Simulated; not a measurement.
Related cells compared by their volume per atom.

Cell A: MnS (wurtzite, P6₃mc), 4 atoms in the cell; spin state with PBE: moments up on 1 and down on 1 atoms, net moment 0.0 μB a cell, k-point mesh 12×12×6 on the run's own vectors.
```
MnS
1.0
    3.95018     0.00000     0.00000
   -1.97509     3.42096     0.00000
    0.00000     0.00000     6.28771
Mn S
2 2
Cartesian
  0.00000   2.28064   6.27254
  1.97509   1.14032   3.12868
  1.97509   1.14032   0.80111
  0.00000   2.28064   3.94495
```
Directions of the spins with PBE, in the order of the atoms (0 for none): + - 0 0.

Cell B: MnS (distorted rock salt, R-3m), 4 atoms in the cell; spin state with PBE: moments up on 1 and down on 1 atoms, net moment 0.0 μB a cell, k-point mesh 10×10×10 on the run's own vectors.
```xyz
4
Lattice="-1.8204 3.1531 0.0000 -3.6409 0.0000 0.0000 -1.8204 1.0510 5.8851" Properties=species:S:1:pos:R:3 pbc="T T T"
Mn    -3.6409     4.2041     5.8851
S     -5.4613     3.1531     4.4138
Mn    -3.6409     2.1021     2.9425
S     -1.8204     1.0510     1.4713
```
Directions of the spins with PBE, in the order of the atoms (0 for none): + 0 - 0.

Cell C: MnS (I-4m2), 4 atoms in the cell; this is a structure built by hand that this text hasn't matched to a measured one; spin state with PBE: moments up on 1 and down on 1 atoms, net moment 0.0 μB a cell, k-point mesh 8×8×6 on the run's own vectors.
```xyz
4
Lattice="3.9137 0.0000 0.0000 0.0000 3.9137 0.0000 0.0000 0.0000 5.3713" Properties=species:S:1:pos:R:3 pbc="T T T"
Mn     0.0000     0.0000     0.0000
S      1.9568     0.0000     1.3428
Mn     1.9568     1.9568     2.6856
S      0.0000     1.9568     4.0285
```
Directions of the spins with PBE, in the order of the atoms (0 for none): + 0 - 0.

Plane-wave PAW calculations with the program, its default PAW set. Each column's cells are at rest at that level. No structure search was made; lower ones may exist. No Hubbard U is applied. The meshes named are those of the closing points.

Values (Å³):

```csv
cell,PBE,r2SCAN (own geometry)
A,21.24,21.75
B,16.89,17.25
C,20.57,21.29
```

With PBE the value is lowest for B and highest for A. With r2SCAN (own geometry) the value is lowest for B and highest for A.
